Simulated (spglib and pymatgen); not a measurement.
Simulated powder pattern, Fe Kα, λ = 1.93735 Å (kinematic, ideal powder, no thermal factors, no anomalous dispersion; the 14 strongest lines at most, above 1 %, up to 2θ = 90°):

| 2θ (°) | I/Imax (%) |
|---|---|
| 35.52 | 9.1 |
| 41.88 | 21 |
| 42.06 | 28 |
| 42.16 | 100 |
| 49.43 | 13 |
| 50.79 | 26 |
| 51.42 | 35 |
| 58.45 | 14 |
| 63.01 | 9.8 |
| 68.00 | 10 |
| 68.40 | 10 |
| 75.18 | 17 |
| 80.79 | 9.7 |
| 85.56 | 9.0 |

**Question.** Which structure gives this pattern?
A) Ce2(SbPd3)3, Cmcm (No. 63), a = 13.9439 Å, b = 8.0976 Å, c = 9.4129 Å, α = β = γ = 90.00°
B) Ce3Sb5Pd6, Pmmn, origin choice 1 (No. 59), a = 4.4657 Å, b = 13.5520 Å, c = 10.1641 Å, α = β = γ = 90.00°
C) Nd3Sb5Pd6, Pmmn, origin choice 1 (No. 59), a = 4.4487 Å, b = 13.4646 Å, c = 10.1997 Å, α = β = γ = 90.00°
D) Ce3ZrSb5, P6₃/mcm (No. 193), a = b = 9.5415 Å, c = 6.3728 Å, α = β = 90.00°, γ = 120.00°

**Answer.** B, Ce3Sb5Pd6, Pmmn, origin choice 1 (No. 59), a = 4.4657 Å, b = 13.5520 Å, c = 10.1641 Å, α = β = γ = 90.00°

Other candidates: Ce3ZrSb5, DFT-relaxed, Materials Project mp-1213800; Nd3Sb5Pd6, DFT-relaxed, Materials Project mp-542565; Ce2(SbPd3)3, DFT-relaxed, Materials Project mp-18287.

Coordinates from mp-662558 of the Materials Project (computed, not measured). Worked out with spglib and pymatgen to 0.01 Å.
